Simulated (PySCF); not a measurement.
Gas-phase reaction: SiH2Cl + 2 Cl = SiHCl3 + H

Method: PySCF energies plus ideal-gas RRHO corrections (1 bar). † marks an energy on the PBE0/def2-TZVP geometry and frequencies. MP2 and CCSD(T) freeze the core. Open shells (unrestricted): SiH2Cl (multiplicity 2), Cl (multiplicity 2, electronic degeneracy 6), H (multiplicity 2); the rest are closed-shell singlets. Spin-orbit splitting is ignored; it lowers the true energy and changes the entropy of Cl. SiH2Cl: computed as isolated molecules; such fragments, hydroxides, amides, oligomers or adducts are transient or little studied in the gas. MP2 isn't extrapolated to the basis-set limit; its ΔH°(298 K) is -520.8 kJ in def2-SVP and -576.8 kJ in def2-TZVPP. CCSD(T) isn't extrapolated to the basis-set limit; its ΔH°(298 K) is -476.4 kJ in def2-SVP and -520.3 kJ in def2-TZVPP. The harmonic model lacks anharmonicity and excited electronic states, which grow with temperature; levels with a mode under 35 cm⁻¹ are left out.

ΔH° and ΔS° at 298 K: CCSD(T)/def2-TZVPP† -520 kJ, -170 J/K; MP2/def2-TZVPP† -577 kJ, -170 J/K; PBE0/def2-SVP† -526 kJ, -170 J/K.

Question: With the heat capacities included, give log10 K (1 bar) at 600, 800, 1000, 2000, 2500 K from CCSD(T)/def2-TZVPP†, MP2/def2-TZVPP†, PBE0/def2-SVP†.

Answer: 
| T (K) | CCSD(T)/def2-TZVPP† | MP2/def2-TZVPP† | PBE0/def2-SVP† |
|---|---|---|---|
| 600 | 36.5 | 41.5 | 37.0 |
| 800 | 25.3 | 29.0 | 25.7 |
| 1000 | 18.6 | 21.5 | 18.9 |
| 2000 | 5.2 | 6.7 | 5.4 |
| 2500 | 2.6 | 3.8 | 2.7 |
